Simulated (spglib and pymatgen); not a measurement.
Simulated powder pattern, Cu Kα1, λ = 1.54056 Å (kinematic, ideal powder, no thermal factors, no anomalous dispersion; the 14 strongest lines at most, above 1 %, up to 2θ = 90°):

| 2θ (°) | I/Imax (%) |
|---|---|
| 14.40 | 100 |
| 16.00 | 15 |
| 23.83 | 26 |
| 24.63 | 24 |
| 26.99 | 38 |
| 29.04 | 20 |
| 30.58 | 43 |
| 31.08 | 12 |
| 32.07 | 21 |
| 32.33 | 10 |
| 42.60 | 16 |
| 44.18 | 13 |
| 46.61 | 13 |
| 50.50 | 14 |

Question: To which candidate does the pattern belong?
A) Na2Cd(GeS3)2, Cc (No. 9), a = 7.4450 Å, b = 12.8773 Å, c = 11.7450 Å, α = γ = 90.00°, β = 99.05°
B) NaNd3GeS7, P6₃ (No. 173), a = b = 10.2967 Å, c = 5.8672 Å, α = β = 90.00°, γ = 120.00°
C) NaGa(GeO3)2, C2/c (No. 15), a = 10.0907 Å, b = 8.9410 Å, c = 5.5587 Å, α = γ = 90.00°, β = 107.77°
D) Na2Ga2GeS6, Fdd2 (No. 43), a = 12.6242 Å, b = 23.0012 Å, c = 7.3884 Å, α = β = γ = 90.00°

Answer: D, Na2Ga2GeS6, Fdd2 (No. 43), a = 12.6242 Å, b = 23.0012 Å, c = 7.3884 Å, α = β = γ = 90.00°

Other candidates: Na2Cd(GeS3)2, DFT-relaxed, Materials Project mp-1190146; NaNd3GeS7, DFT-relaxed, Materials Project mp-1190540; NaGa(GeO3)2, DFT-relaxed, Materials Project mp-1020596.

Coordinates from mp-1190388 of the Materials Project (computed, not measured). By spglib and pymatgen, symprec 0.01 Å.
